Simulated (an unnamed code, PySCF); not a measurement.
Isomers of H4Si2: 1 is [SiH2]=[SiH2], 2 is [SiH][SiH3]; one conformer of each (the lowest of an xTB search), B3LYP-D3(BJ)/def2-TZVP minima.
Isomer 1 (charge 0, multiplicity 1):
```xyz
6

Si     1.0725     0.0275    -0.1189
Si    -1.0725    -0.0275     0.1189
H      1.8271     1.1869     0.4026
H      1.8403    -1.2332    -0.0371
H     -1.8405     1.2331     0.0371
H     -1.8270    -1.1870    -0.4026
```
Isomer 2 (charge 0, multiplicity 1, Z-matrix in Å and degrees):
```
Si
H 1 1.4846
H 1 1.4892 2 107.81
H 1 1.4894 2 107.79 3 -116.32
Si 1 2.3972 2 114.29 4 -121.60
H 5 1.5235 1 88.27 2 -179.66
```

No zero-point or thermal terms.

Rows in 6-31G* carry no dispersion term and start afresh at each structure (6-31G* with six Cartesian d functions). MP2/6-31G* freezes PySCF's default core.

Codes used: unnamed code (Gaussian basis) for Hartree–Fock, density functionals and correlated methods; PySCF for 6-31G* rows. Values without a source in brackets are computed.

One of these levels gives 6.35 kcal/mol for the electronic energy of isomer 2 less that of isomer 1. Which?
(A) r2SCAN/def2-TZVPP
(B) CAM-B3LYP/def2-TZVPP
(C) B3LYP/def2-TZVPP
(D) MP2/6-31G*

C, B3LYP/def2-TZVPP. The others give 10.72 (r2SCAN/def2-TZVPP), 4.68 (CAM-B3LYP/def2-TZVPP), 8.23 (MP2/6-31G*)

The unnamed code is a first-principles code.
